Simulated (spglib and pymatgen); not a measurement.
## K$_{4}$GeO$_{4}$: one structure

This cell was written in a non-standard basis with a shifted origin.

```
K4GeO4
1.0
   -3.88499     6.55965     9.74211
   -6.55115     0.00000    -9.74211
   -3.88499     0.00000     9.74211
Ge K O
4 16 16
Direct
  0.69327   0.71564   0.36609
  0.19327   0.23184   0.86649
  0.42507   0.23184   0.13469
  0.92507   0.71564   0.63429
  0.86347   0.90634   0.07859
  0.16507   0.63724   0.72279
  0.39367   0.83844   0.39149
  0.72467   0.10904   0.10929
  0.96767   0.53184   0.20389
  0.65067   0.53184   0.02089
  0.66507   0.31024   0.56619
  0.95327   0.31024   0.77799
  0.36347   0.04114   0.81359
  0.25487   0.04114   0.42219
  0.22467   0.83844   0.06049
  0.15067   0.41564   0.29689
  0.46767   0.41564   0.47989
  0.75487   0.90634   0.68719
  0.89367   0.10904   0.44029
  0.45327   0.63724   0.93459
  0.89377   0.83904   0.25909
  0.72457   0.83904   0.92829
  0.56017   0.24984   0.86519
  0.05817   0.24984   0.86719
  0.30257   0.39504   0.89429
  0.06017   0.69764   0.63359
  0.52927   0.77434   0.44239
  0.08907   0.77434   0.38259
  0.58907   0.17314   0.05839
  0.22457   0.10844   0.24169
  0.02927   0.17314   0.11819
  0.80257   0.55244   0.11969
  0.81577   0.55244   0.60649
  0.39377   0.10844   0.57249
  0.55817   0.69764   0.63559
  0.31577   0.39504   0.38109
```

Problem. Determine the space group and list the independent atoms.

Solution. Monoclinic, point group 2/m, Pearson symbol mP36; the primitive cell holds 36 atoms. Sites, in one of the equivalent choices of origin:

Space group P2₁/c (No. 14); a = 10.436 Å, b = 6.560 Å, c = 10.488 Å, α = 90.00°, β = 111.74°, γ = 90.00°

| atom | site | symmetry | x | y | z |
|---|---|---|---|---|---|
| K | 4e | 1 | 0.0674 | 0.8043 | 0.1999 |
| K | 4e | 1 | 0.3365 | 0.1059 | 0.4148 |
| K | 4e | 1 | 0.5581 | 0.0915 | 0.1961 |
| K | 4e | 1 | 0.1353 | 0.3345 | 0.1109 |
| Ge | 4e | 1 | 0.2581 | 0.8659 | 0.0079 |
| O | 4e | 1 | 0.2761 | 0.0010 | 0.1603 |
| O | 4e | 1 | 0.4213 | 0.7566 | 0.0340 |
| O | 4e | 1 | 0.1994 | 0.4701 | 0.3615 |
| O | 4e | 1 | 0.8653 | 0.3346 | 0.0220 |

Coordinates from mp-17015 of the Materials Project (computed, not measured). Analysis: spglib and pymatgen, 0.01 Å.
